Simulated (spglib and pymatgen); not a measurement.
Space group R-3, hexagonal axes (No. 148); a = 6.884 Å, b = 6.884 Å, c = 18.457 Å, α = 90.00°, β = 90.00°, γ = 120.00°

```
atom  site  symmetry       x       y       z
----  ----  --------  ------  ------  ------
Y       3a       -3.  0.0000  0.0000  0.0000
Ag      6c        3.  0.0000  0.0000  0.1974
Ag      3b       -3.  0.0000  0.0000  0.5000
Cl     18f         1  0.0169  0.3177  0.0850
```

Task: Treat the ions as point charges Y +3, Ag +1, Cl -1: what are the Madelung potentials and the lattice sum per formula unit?

Result: Ewald energy -75.06 eV per Y(AgCl2)3 (-7242 kJ/mol). Potentials: Y (3a) -21.56 V, Ag (6c) -9.13 V, Ag (3b) -10.47 V, Cl (18f) 9.45 V (zero of potential: the cell average). This is the point-charge term alone, without repulsion, polarisation or covalency.

The structure is the DFT-relaxed one (GGA, GGA+U or r2SCAN) of Materials Project entry mp-35906. By spglib and pymatgen, symprec 0.01 Å.
